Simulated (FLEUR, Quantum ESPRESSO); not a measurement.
A FLEUR input for a self-consistent single point of SrO (Cm, 2 atoms in the cell) (DFT, PBE, all-electron FLAPW (FLEUR), scalar-relativistic valence):

Input of the input generator:

```
SrO
&input film=f /
0.0000000000 2.5321090000 2.5321090000
2.5321090000 0.0000000000 2.5321090000
2.5321090000 2.5321090000 0.0000000000
1.8897261246
1.0 1.0 1.0

2
38 0.4986770000 0.4986230000 0.5050850000
8 0.0013230000 0.0013770000 -0.0050850000

&comp jspins=1 /
&kpt div1=8 div2=8 div3=8 gamma=t /
&end /
```

```xml
<?xml version="1.0" encoding="UTF-8" standalone="no"?>
<fleurInput fleurInputVersion="0.39">
   <comment>
      SrO                                                                                                 
   </comment>
   <calculationSetup>
      <cutoffs Kmax="3.8" Gmax="15.2" GmaxXC="15.2" numbands="0"/>
      <scfLoop itmax="100" minDistance="0.00001" maxIterBroyd="15" imix="Anderson" alpha="0.05" precondParam="0.0" spinf="2.0"/>
      <coreElectrons ctail="T" frcor="F" kcrel="0" coretail_lmax="0"/>
      <xcFunctional name="pbe" relativisticCorrections="F"/>
      <magnetism jspins="1"/>
      <soc l_soc="F" theta="0.0" phi="0.0" spav="F"/>
      <expertModes spex="0" secvar="F"/>
      <geometryOptimization l_f="T" forcealpha="1.0" forcemix="BFGS" epsdisp="0.00001" epsforce="0.00001"/>
      <ldaU l_linMix="F" mixParam="0.05" spinf="1.0"/>
   </calculationSetup>
   <cell>
      <bzIntegration valenceElectrons="16.0" mode="hist" fermiSmearingEnergy="0.00036749">
         <kPointListSelection listName="default-1"/>
         <!-- k-points included here -->
         <xi:include xmlns:xi="http://www.w3.org/2001/XInclude" href="kpts.xml"> </xi:include>
      </bzIntegration>
      <!-- symmetry operations included here -->
      <xi:include xmlns:xi="http://www.w3.org/2001/XInclude" href="sym.xml"> </xi:include>
      <bulkLattice scale="1.0">
         <bravaisMatrix>
            <row-1>    0.0000000000000000     4.7849925276347811     4.7849925276347811</row-1>
            <row-2>    4.7849925276347811     0.0000000000000000     4.7849925276347811</row-2>
            <row-3>    4.7849925276347811     4.7849925276347811     0.0000000000000000</row-3>
         </bravaisMatrix>
      </bulkLattice>
   </cell>
   <atomSpecies>
      <species name="Strontium (Sr)" element="Sr" atomicNumber="38">
         <mtSphere radius="2.68" gridPoints="925" logIncrement="0.014"/>
         <atomicCutoffs lmax="10" lnonsphr="8"/>
         <electronConfig flipSpins="F">
            <coreConfig>(1s1/2) (2s1/2) (2p1/2) (2p3/2) (3s1/2) (3p1/2) (3p3/2) (3d3/2) (3d5/2)</coreConfig>
            <valenceConfig>(4s1/2) (4p1/2) (4p3/2) (5s1/2)</valenceConfig>
         </electronConfig>
         <energyParameters s="5" p="5" d="4" f="4"/>
         <lo type="SCLO" l="0" n="4" eDeriv="0"/>
         <lo type="SCLO" l="1" n="4" eDeriv="0"/>
      </species>
      <species name="Oxygen (O)" element="O" atomicNumber="8">
         <mtSphere radius="1.64" gridPoints="565" logIncrement="0.019"/>
         <atomicCutoffs lmax="6" lnonsphr="4"/>
         <electronConfig flipSpins="F">
            <coreConfig>(1s1/2)</coreConfig>
            <valenceConfig>(2s1/2) (2p1/2) (2p3/2)</valenceConfig>
            <stateOccupation state="(2p1/2)" spinUp="0.6666666666667" spinDown="0.6666666666667"/>
            <stateOccupation state="(2p3/2)" spinUp="1.3333333333333" spinDown="1.3333333333333"/>
         </electronConfig>
         <energyParameters s="2" p="2" d="3" f="4"/>
      </species>
   </atomSpecies>
   <atomGroups>
      <atomGroup species="Strontium (Sr)">
         <relPos label="                   1">.4986770000 .4986230000 -.4949150000</relPos>
         <force calculate="T" relaxXYZ="TTT"/>
      </atomGroup>
      <atomGroup species="Oxygen (O)">
         <relPos label="                   2">.0013230000 .0013770000 -.0050850000</relPos>
         <force calculate="T" relaxXYZ="TTT"/>
      </atomGroup>
   </atomGroups>
   <output dos="F" band="F" slice="F">
      <checks vchk="F" cdinf="F"/>
      <bandDOS minEnergy="-.5*Htr" maxEnergy="0.5*Htr" sigma="0.015" storeEVData="T"/>
      <vacuumDOS vacdos="F" integ="F" star="F" nstars="0" locx1="0.0" locy1="0.0" locx2="0.0" locy2="0.0" nstm="0" tworkf="0.0"/>
      <unfoldingBand unfoldBand="F" supercellX="1" supercellY="1" supercellZ="1"/>
      <plotting iplot="0" polar="F">
         <plot TwoD="T" vec1="  1.0  0.0  0.0" vec2="  0.0  1.0  0.0" vec3="  0.0  0.0  1.0" zero="  0.0  0.0  0.0" file="plot"/>
      </plotting>
      <chargeDensitySlicing numkpt="0" minEigenval="0.0" maxEigenval="0.0" nnne="0" pallst="F"/>
      <specialOutput eonly="F"/>
      <magneticCircularDichroism mcd="F" energyLo="-10.0" energyUp="0.0"/>
   </output>
  <!-- We include the file relax.xml here to enable relaxations (see documentation) -->
  <xi:include xmlns:xi="http://www.w3.org/2001/XInclude" href="relax.xml"> <xi:fallback/> </xi:include>
</fleurInput>
```

**Question.** Give the Quantum ESPRESSO input for the same structure, mesh, smearing and functional.

**Answer.** One input that does it (others would too):

```fortran
&CONTROL
   calculation = 'scf'
   prefix = 'sro'
   outdir = './tmp'
   pseudo_dir = './'
   tprnfor = .true.
   tstress = .true.
/
&SYSTEM
   ibrav = 0
   nat = 2
   ntyp = 2
   ecutwfc = 40
   ecutrho = 200
   occupations = 'smearing'
   smearing = 'fermi-dirac'
   degauss = 0.000734986
/
&ELECTRONS
   conv_thr = 1e-8
   mixing_beta = 0.7
/
ATOMIC_SPECIES
Sr    87.6200  sr_pbe_v1.uspp.F.UPF
O     15.9990  o_pbe_v1.2.uspp.F.UPF
ATOMIC_POSITIONS {crystal}
Sr    0.49867700    0.49862300    0.50508500
O     0.00132300    0.00137700   -0.00508500
K_POINTS {automatic}
8 8 8  0 0 0
CELL_PARAMETERS {bohr}
   0.00000000     4.78499253     4.78499253
   4.78499253     0.00000000     4.78499253
   4.78499253     4.78499253     0.00000000
```

Basis settings and potentials, where a program has them, do not carry over. This input uses DFT, PBE, plane waves, GBRV 1.5 ultrasoft (PBE) pseudopotentials.

The starting cell comes from a database of computed structures (which also holds hypothetical and non-ambient phases and stackings), without a prior relaxation at this level. Its atoms were displaced at random from the sites of space group no. 225. For this run, on top of that: lattice scaled by 0.98.
